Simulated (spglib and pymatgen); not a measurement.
Simulated powder pattern, Fe Kα, λ = 1.93735 Å (kinematic, ideal powder, no thermal factors, no anomalous dispersion; the 14 strongest lines at most, above 1 %, up to 2θ = 90°):

```json
[
 {"2θ (°)": "23.61", "I/Imax (%)": "21"},
 {"2θ (°)": "29.93", "I/Imax (%)": "23"},
 {"2θ (°)": "38.40", "I/Imax (%)": "35"},
 {"2θ (°)": "38.47", "I/Imax (%)": "72"},
 {"2θ (°)": "47.23", "I/Imax (%)": "37"},
 {"2θ (°)": "47.29", "I/Imax (%)": "76"},
 {"2θ (°)": "48.31", "I/Imax (%)": "37"},
 {"2θ (°)": "53.02", "I/Imax (%)": "100"},
 {"2θ (°)": "53.19", "I/Imax (%)": "49"},
 {"2θ (°)": "57.87", "I/Imax (%)": "31"},
 {"2θ (°)": "58.81", "I/Imax (%)": "27"},
 {"2θ (°)": "67.48", "I/Imax (%)": "28"},
 {"2θ (°)": "74.53", "I/Imax (%)": "25"},
 {"2θ (°)": "83.50", "I/Imax (%)": "25"}
]
```

Task: Pick the candidate that matches the pattern.
(A) TbGaNi4, P6/mmm (No. 191), a = b = 8.5148 Å, c = 3.9825 Å, α = β = 90.00°, γ = 120.00°
(B) Tb4Ga12Pt, Im-3m (No. 229), a = b = c = 8.5685 Å, α = β = γ = 90.00°
(C) Tb2Ge5Ir3, Ibam (No. 72), a = 10.2941 Å, b = 11.7998 Å, c = 6.0588 Å, α = β = γ = 90.00°
(D) Tb2(Ga3Ir)3, Cmcm (No. 63), a = 12.9833 Å, b = 7.5257 Å, c = 9.4691 Å, α = β = γ = 90.00°

Result: D, Tb2(Ga3Ir)3, Cmcm (No. 63), a = 12.9833 Å, b = 7.5257 Å, c = 9.4691 Å, α = β = γ = 90.00°

Other candidates: Tb4Ga12Pt, DFT-relaxed, Materials Project mp-568053; TbGaNi4, DFT-relaxed, Materials Project mp-1208350; Tb2Ge5Ir3, DFT-relaxed, Materials Project mp-1188238.

Structure: Materials Project mp-1208535, relaxed with DFT. By spglib and pymatgen, symprec 0.01 Å.
